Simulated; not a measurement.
Potential energy surface of Be3 (cation, charge +1), lowest doublet found (which spin is the ground state isn't settled by this scan): linear chain of 3 equally spaced Be atoms, symmetric stretch. Scanned: Be-Be spacing.

- UKS-PBE0/cc-pVTZ = unrestricted PBE0/cc-pVTZ
- UKS-BLYP/cc-pVTZ = unnamed code with unrestricted BLYP/cc-pVTZ
- UKS-PBE/cc-pVTZ = unnamed code with unrestricted PBE/cc-pVTZ
- FCI/cc-pVTZ = full CI/cc-pVTZ, frozen core

Cost and accuracy over the 13 points of the scan, with FCI/cc-pVTZ as yardstick. Costs are rough ratios of core time on shared cores, each with its mean field (Kohn-Sham runs search longer for lower solutions than correlated ones do); the miss is the largest error against full CI of the profile after the mean shift, in kcal/mol.

**Question.** Which is the cheapest of these levels that stays within 12 kcal/mol of FCI/cc-pVTZ?

**Answer.** UKS-PBE0/cc-pVTZ.

```tsv
level	relative cost	largest error
UKS-PBE0/cc-pVTZ	1	10.1
UKS-BLYP/cc-pVTZ	1	19.0
UKS-PBE/cc-pVTZ	1	14.7
```

Costs within a factor of two of each other count as equal.

The scan ran from 1.54 to 7.48; beyond the range shown the relaxed coordinates jump or full CI changes its symmetry label. The unrestricted determinant behind UKS-PBE0/cc-pVTZ is spin-contaminated on part of the scan (<S²> up to 0.9, against 0.75 for the pure state).
